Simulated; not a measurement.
Input for the program: R-PBE/def2-TZVPPD on PH3 (SMILES P) with ghost functions. Files ending in .json are basis or fitting sets from the Basis Set Exchange.

Input for the program:
```yaml
crystal:
  periodic: [false, false, false]
  atoms:
    - {symbol: P, position_ang: [-1.22944750, -0.43334522, -0.01104997]}
    - {symbol: H, position_ang: [-1.35323290, -0.60551934, -1.41685181]}
    - {symbol: H, position_ang: [-1.47898458, 0.95846039, -0.06293821]}
    - {symbol: H, position_ang: [0.17714170, -0.27840521, -0.06455980]}
basis:
  gaussian:
    orbitals: def2-TZVPPD.json
    ghost_atoms:
      - {symbol: C, position_ang: [0.42236068, -1.21700475, 3.57296299]}
      - {symbol: C, position_ang: [0.90642626, 0.15318976, 3.13331288]}
      - {symbol: O, position_ang: [-0.14359920, 0.97347904, 2.62340476]}
      - {symbol: H, position_ang: [1.26000961, -1.82986960, 3.91369495]}
      - {symbol: H, position_ang: [-0.07654530, -1.73167019, 2.75111145]}
      - {symbol: H, position_ang: [-0.28500154, -1.13322780, 4.40296488]}
      - {symbol: H, position_ang: [1.41843862, 0.66189052, 3.95932507]}
      - {symbol: H, position_ang: [1.62125843, 0.06197307, 2.31428107]}
      - {symbol: H, position_ang: [-0.85017162, 1.00756986, 3.27760182]}
hamiltonian:
  xc: {name: PBE}
scf: {lower_state_search: off}
```

The log:

```
Functional definition: PBE
[...]
these checks for a lower state are left out or cut short: stability, starts, cluster_reference, orbital_swaps, neighbouring_geometries, increment
integrals: 0.25 GiB planned
1299 factors; their error is unknown
mean field: 1.87 GiB planned
mean field evaluation 1: about -9332.1502 eV, gradient 1.6e1 eV
mean field evaluation 2: about -9332.4378 eV, gradient 1.5e1 eV
mean field evaluation 4: about -9333.0911 eV, gradient 6.2e-1 eV
mean field evaluation 8: about -9333.0730 eV, gradient 8.8e-3 eV
mean field -9333.07304627 eV, -342.9841082664 hartree, gradient 3.9e-6 eV, S^2 0.000000; 0 other end points of the search recorded, 0 dependent functions left out
reference -9333.07308827 eV, -342.9841098097 hartree; 9, 9 occupied and 306, 306 virtual orbitals, 1299 factors
Total energy: -9333.07308827 eV, -342.9841098097 hartree
Checks for a lower state left out: stability, starts, cluster_reference, orbital_swaps, neighbouring_geometries, increment
```

Self-consistency was reached.

Cost: about 4 core-seconds (a rough figure).
